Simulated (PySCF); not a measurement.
Gas-phase reaction: Si₂H₆ ⇌ 2 Si + 3 H₂

Energies from PySCF, thermal terms from the rigid-rotor harmonic-oscillator model, ideal gas at 1 bar. † marks an energy on the PBE0/def2-TZVP geometry and frequencies. MP2 freezes the core. Open shells (unrestricted): Si (multiplicity 3, electronic degeneracy 9); the rest are closed-shell singlets. Spin-orbit splitting is ignored; it lowers the true energy and changes the entropy of Si. MP2 isn't extrapolated to the basis-set limit; its ΔH°(298 K) is 793.6 kJ in def2-SVP and 822.1 kJ in def2-TZVPP. The harmonic model lacks anharmonicity and excited electronic states, which grow with temperature; levels with a mode under 35 cm⁻¹ are left out. Internal rotation in Si₂H₆ is treated as a harmonic vibration of one conformer, which makes the entropy rough.

```
level               ΔE electronic, kJ  ΔH°(298 K), kJ  ΔS°(298 K), J/K  ΔG°(1400 K), kJ
------------------  -----------------  --------------  ---------------  ---------------
BLYP/def2-TZVP†                   806             780              455              125
HF/def2-TZVP†                     697             671              455               16
MP2/def2-SVP†                     820             794              455              139
PBE0/def2-QZVP†                   879             853              455              198
PBE0/def2-SVP†                    891             865              455              210
ωB97M-V/def2-TZVP†                875             849              455              195
```
ΔH° is lowest at HF/def2-TZVP† and highest at PBE0/def2-SVP†. No reference value is set beside these.
